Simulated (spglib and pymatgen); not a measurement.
# K2SO3 structure problem

An unreduced description of a crystal follows.

```
K2SO3
1.0
    0.97402    -3.96660    -8.39026
   -0.68264    -5.75040    -1.70301
   -7.04721    -3.76015     4.82465
K O S
4 6 2
Direct
  0.88813   0.25105   0.12072
  0.87745   0.92840   0.78739
  0.38813   0.75105   0.12072
  0.89881   0.57370   0.45406
  0.35374   0.38970   0.31860
  0.76013   0.57693   0.72498
  0.42252   0.51879   0.92285
  0.42252   0.11241   0.92285
  0.01613   0.92518   0.51647
  0.35374   0.98331   0.31860
  0.40275   0.06976   0.45406
  0.37351   0.43234   0.78739
```

What is the symmetry of this crystal? Give space group, standard cell and sites.

Trigonal, point group -3m, Pearson symbol hP12; the primitive cell holds 12 atoms. Sites, in one of the equivalent choices of origin:

Space group P-3m1 (No. 164); a = 6.036 Å, b = 6.036 Å, c = 7.117 Å, α = 90.00°, β = 90.00°, γ = 120.00°

| atom | site | symmetry | x | y | z |
|---|---|---|---|---|---|
| K | 2d | 3m. | 0.6667 | 0.3333 | 0.3226 |
| K | 1b | -3m. | 0.0000 | 0.0000 | 0.5000 |
| K | 1a | -3m. | 0.0000 | 0.0000 | 0.0000 |
| S | 2d | 3m. | 0.3333 | 0.6667 | 0.1813 |
| O | 6i | .m. | 0.1979 | 0.3957 | 0.2677 |

The structure is the DFT-relaxed one (GGA, GGA+U or r2SCAN) of Materials Project entry mp-8483. Worked out with spglib and pymatgen to 0.01 Å.
